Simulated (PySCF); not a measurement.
C2H4BF. Atoms are numbered in the order given.

```xyz
8

B     -0.4318    -0.6364     0.0000
H     -1.6417    -0.5931     0.0000
F      0.1356    -1.8385     0.0000
C      0.4387     0.6410     0.0000
C     -0.1343     1.8579     0.0000
H      1.5342     0.5721     0.0000
H      0.4444     2.7883     0.0000
H     -1.2249     1.9673     0.0000
```

The structure is a stationary point at B3LYP-D3(BJ)/def2-SVP. One conformer was computed; it need not be the lowest.

Level of theory: PySCF with B3LYP-D3(BJ)/def2-SVP.

No scaling factor is applied to the harmonic values.

| mode | ν (cm⁻¹) | IR (km/mol) | moving atoms (share of kinetic energy) |
|---|---|---|---|
| 1 | 133 | 0.0 | C 37 %, H 23 %, B 21 %, F 19 % |
| 2 | 262 | 1.6 | C 38 %, H 30 %, B 17 %, F 15 % |
| 3 | 468 | 3.3 | F 40 %, C 37 %, H 12 %, B 11 % |
| 4 | 536 | 2.9 | H 85 %, C 14 % |
| 5 | 911 | 13.7 | H 59 %, C 20 %, B 19 % |
| 6 | 918 | 61.5 | H 53 %, B 39 % |
| 7 | 1021 | 29.1 | H 75 %, C 25 % |
| 8 | 1050 | 8.1 | H 88 %, C 12 % |
| 9 | 1087 | 13.8 | H 68 %, C 19 %, B 11 % |
| 10 | 1120 | 33.0 | H 61 %, B 22 %, F 15 % |
| 11 | 1264 | 48.5 | H 56 %, C 25 %, B 13 % |
| 12 | 1359 | 161.2 | B 39 %, H 36 %, C 13 %, F 12 % |
| 13 | 1448 | 175.2 | H 67 %, C 16 %, B 15 % |
| 14 | 1678 | 75.2 | C 83 %, H 15 % |
| 15 | 2597 | 147.1 | H 91 %, B 9 % |
| 16 | 3119 | 13.1 | H 95 % |
| 17 | 3138 | 5.6 | H 92 %, C 8 % |
| 18 | 3213 | 8.1 | H 89 %, C 11 % |
